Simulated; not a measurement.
The gradient vanishes at this geometry of [C2H6ClSi]+.

```xyz
10

C     -1.4654    -0.5182     0.1490
Si    -0.0325     0.6357    -0.9147
C      1.5107    -0.1200     0.0115
Cl    -0.4343     2.5362    -0.3675
H     -1.3802    -0.2356     1.1937
H     -1.1865    -1.5391    -0.0952
H     -2.3320    -0.1176    -0.3804
H      2.3132     0.4890    -0.4207
H      1.4021     0.0390     1.0829
H      1.6049    -1.1693    -0.2585
```
Charge +1, spin multiplicity 3.

**Question.** A frequency calculation with B3LYP (VWN5)/def2-TZVP, unrestricted as run follows. What does it show?

**Answer.** Minimum. Vibrational wavenumbers (cm⁻¹): 80, 110, 143, 173, 216, 239 (the lowest ones). At this level the state lies 74.5 kcal/mol above the end found at multiplicity 1. At this point <S²> = 2.01.
